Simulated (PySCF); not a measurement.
Gas-phase reaction: ZnH₂ + 2 F₂ + 2 HI ⇌ ZnI₂ + 4 HF

Method: PySCF energies (xtb for GFN2) plus ideal-gas RRHO corrections (1 bar). † marks an energy on the PBE0/def2-TZVP geometry and frequencies; other levels use their own. All species are closed-shell singlets. I: scalar-relativistic def2 core potential, no spin-orbit coupling. Zn: all electrons, no relativistic terms. ZnH₂: computed as isolated molecules; such fragments, hydroxides, amides, oligomers or adducts are transient or little studied in the gas. The harmonic model lacks anharmonicity and excited electronic states, which grow with temperature; levels with a mode under 35 cm⁻¹ are left out. Soft modes under 120 cm⁻¹ make the harmonic entropy rough for ZnI₂.

ΔH° and ΔS° at 298 K: BLYP/def2-TZVP† -1217 kJ, -7 J/K; GFN2-xTB -824 kJ, -1 J/K; HF/def2-TZVP† -1442 kJ, -7 J/K; PBE/def2-TZVP† -1246 kJ, -7 J/K; PBE0/def2-TZVP -1326 kJ, -7 J/K; ωB97M-V/def2-TZVP† -1314 kJ, -7 J/K.

### Question
With the heat capacities included, give log10 K (1 bar) at 500, 800, 1000, 1800, 2500 K from BLYP/def2-TZVP†, GFN2-xTB, HF/def2-TZVP†, PBE/def2-TZVP†, PBE0/def2-TZVP, ωB97M-V/def2-TZVP†.

### Answer
| T (K) | BLYP/def2-TZVP† | GFN2-xTB | HF/def2-TZVP† | PBE/def2-TZVP† | PBE0/def2-TZVP | ωB97M-V/def2-TZVP† |
|---|---|---|---|---|---|---|
| 500 | 126.8 | 86.1 | 150.4 | 129.9 | 138.2 | 137.0 |
| 800 | 79.3 | 53.8 | 94.0 | 81.3 | 86.4 | 85.6 |
| 1000 | 63.5 | 43.1 | 75.3 | 65.0 | 69.2 | 68.5 |
| 1800 | 35.2 | 23.8 | 41.7 | 36.1 | 38.4 | 38.0 |
| 2500 | 25.2 | 17.0 | 29.9 | 25.8 | 27.5 | 27.3 |
